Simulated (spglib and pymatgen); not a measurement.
Space group Pnma (No. 62); a = 6.8428 Å, b = 4.1783 Å, c = 7.8908 Å, α = 90.00°, β = 90.00°, γ = 90.00°

```tsv
atom	site	symmetry	x	y	z
Ba	4c	.m.	0.2605	0.2500	0.1129
H	4c	.m.	0.0282	0.2500	0.8192
H	4c	.m.	0.1451	0.2500	0.4284
```

Problem. Expand the sites to the full conventional cell.

Solution. 12 atoms, in fractional coordinates:

```
atom       x       y       z
----  ------  ------  ------
Ba    0.2395  0.7500  0.6129
Ba    0.2605  0.2500  0.1129
Ba    0.7395  0.7500  0.8871
Ba    0.7605  0.2500  0.3871
H     0.0282  0.2500  0.8192
H     0.4718  0.7500  0.3192
H     0.5282  0.2500  0.6808
H     0.9718  0.7500  0.1808
H     0.1451  0.2500  0.4284
H     0.3549  0.7500  0.9284
H     0.6451  0.2500  0.0716
H     0.8549  0.7500  0.5716
```

Coordinates from mp-23715 of the Materials Project (computed, not measured). (spglib and pymatgen; tolerance 0.01 Å.)
